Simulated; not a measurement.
Reaction (SMILES): C1[C@H]2C[C@@H]12 + 5 [H][H] (H2) → 4 C (CH4)

Quantity: energy of full hydrogenation (electronic), in kcal/mol. Conventions: no spin-orbit coupling; 6-311+G** with 5d; LANL2DZ all-electron up to Ne; non-relativistic; frozen cores in correlated levels; six Cartesian d functions in 6-31G* and its kin unless marked 5d. CBS(X,Y): correlation extrapolated as X^-3; Hartree-Fock from the larger set. The bracket is a focal-point correction in the basis named. Ab initio and DFT rows: single points at B3LYP-D3(BJ) geometries.

Coupled cluster is a level with limits of its own, used here on species with T1 under 0.025 (0.045 for open shells) and stable references: RI-MP2/CBS(cc-pVTZ,cc-pVQZ)+[CCSD(T)-MP2]/cc-pVTZ.

Value to compare with, RI-MP2/CBS(cc-pVTZ,cc-pVQZ)+[CCSD(T)-MP2]/cc-pVTZ: -148.0 kcal/mol.

```json
[
 {"level": "MP2/STO-3G", "program": "unnamed code", "energy of full hydrogenation (electronic) (kcal/mol)": "-167.8", "difference": "-19.8"},
 {"level": "MP2/3-21G", "program": "unnamed code", "energy of full hydrogenation (electronic) (kcal/mol)": "-163.0", "difference": "-15.0"},
 {"level": "MP2/LANL2DZ", "program": "unnamed code", "energy of full hydrogenation (electronic) (kcal/mol)": "-160.7", "difference": "-12.7"},
 {"level": "MP2/6-31G*", "program": "unnamed code", "energy of full hydrogenation (electronic) (kcal/mol)": "-137.9", "difference": "10.1"},
 {"level": "MP2/6-311+G**", "program": "unnamed code", "energy of full hydrogenation (electronic) (kcal/mol)": "-141.2", "difference": "6.8"}
]
```

Among the 5 habitual levels, MP2/STO-3G lies farthest from RI-MP2/CBS(cc-pVTZ,cc-pVQZ)+[CCSD(T)-MP2]/cc-pVTZ (-19.8 kcal/mol) and MP2/6-311+G** nearest (6.8); 2 of 5 lie above it, and their mean absolute difference is 12.9 kcal/mol, the median 12.7. One case shows no general order.

The sets are all those run for this method; runs whose electronic state is in doubt are left out.
